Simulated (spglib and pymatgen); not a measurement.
```
SrEuNbVO6
1.0
    0.00000     4.01348     4.01348
    4.01348     0.00000     4.01348
    4.01348     4.01348     0.00000
Sr Eu Nb V O
1 1 1 1 6
Direct
  0.25000   0.25000   0.25000
  0.75000   0.75000   0.75000
  0.00000   0.00000   0.00000
  0.50000   0.50000   0.50000
  0.75029   0.24971   0.24971
  0.75029   0.75029   0.24971
  0.24971   0.75029   0.75029
  0.24971   0.24971   0.75029
  0.24971   0.75029   0.24971
  0.75029   0.24971   0.75029
```

Problem. Compute the reciprocal basis b1, b2, b3 (a_i·b_j = 2π δ_ij).

Solution. rows in 1/Å:
```
-0.7828   0.7828   0.7828
 0.7828  -0.7828   0.7828
 0.7828   0.7828  -0.7828
```

Zone volume 1.918 Å⁻³.

Problem. How many irreducible k-points remain of a Γ-centred 10×10×10 mesh, with time reversal?

Solution. 47 of 1000.

Structure: Materials Project mp-1521910, relaxed with DFT. By spglib and pymatgen, symprec 0.01 Å.
